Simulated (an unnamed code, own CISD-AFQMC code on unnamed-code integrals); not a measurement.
CHGeN, SMILES `[C-]#[N+][GeH]` (excited triplet) (charge 0, multiplicity 3). This triplet is an excited state, 1.58 eV above the relaxed singlet at the level frozen-core CCSD(T)/cc-pVTZ // PBE0-D3(BJ)/def2-TZVP (unnamed code).

Cartesian coordinates (Å):
```xyz
4

C      1.9584    -0.1175     0.3751
N      0.8354     0.0415     0.0608
Ge    -0.8276     0.4438    -0.5728
H     -1.9662    -0.3679     0.0901
```
Charge 0, spin multiplicity 3.

Frozen-core energies in cc-pVDZ from the unnamed code at a geometry from PBE0-D3(BJ)/def2-TZVP; the HF reference has <S^2> = 2.02 and the T1 diagnostic is 0.016.

| level | energy (Ha) |
|---|---|
| HF | -2168.16036 |
| MP2 | -2168.49793 |
| CCSD | -2168.52122 |

### Question
Estimate the energies of CCSD(T), CCSDT, phaseless AFQMC, CISD trial (own CISD-AFQMC code on the unnamed code integrals; ±0.39 mHa) and CCSDT(Q), and give each level's difference from CCSDT(Q).

### Answer

```
level                                                                             energy (Ha)  difference from CCSDT(Q) (mHa)
--------------------------------------------------------------------------------  -----------  ------------------------------
MP2                                                                               -2168.49793                           40.84
CCSD                                                                              -2168.52122                           17.55
CCSD(T)                                                                           -2168.53665                            2.12
CCSDT                                                                             -2168.53748                            1.29
phaseless AFQMC, CISD trial (own CISD-AFQMC code on the unnamed code integrals; ±0.39 mHa)  -2168.53809                            0.68
CCSDT(Q)                                                                          -2168.53877                            0.00
```
